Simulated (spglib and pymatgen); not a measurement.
Space group I4/mmm (No. 139); a = b = 3.874 Å, c = 9.513 Å, α = β = γ = 90.00°

```
atom  site  symmetry       x       y       z
----  ----  --------  ------  ------  ------
Sm      2a     4/mmm  0.0000  0.0000  0.0000
Co      4d      -4m2  0.0000  0.5000  0.2500
P       4e       4mm  0.0000  0.0000  0.3668
```

Do the factor-group analysis of the Γ-point phonons.

Point group 4/mmm, 5 atoms in the primitive cell, 15 modes. Γ = A1g + B1g + 2Eg + 3A2u + 3Eu. Acoustic: A2u + Eu. IR active: 2A2u + 2Eu. Raman active: A1g + B1g + 2Eg. Silent: none. (Labels as in phonopy's character tables, standard setting.)

Structure: Materials Project mp-573563, relaxed with DFT. Analysis: spglib and pymatgen, 0.01 Å.
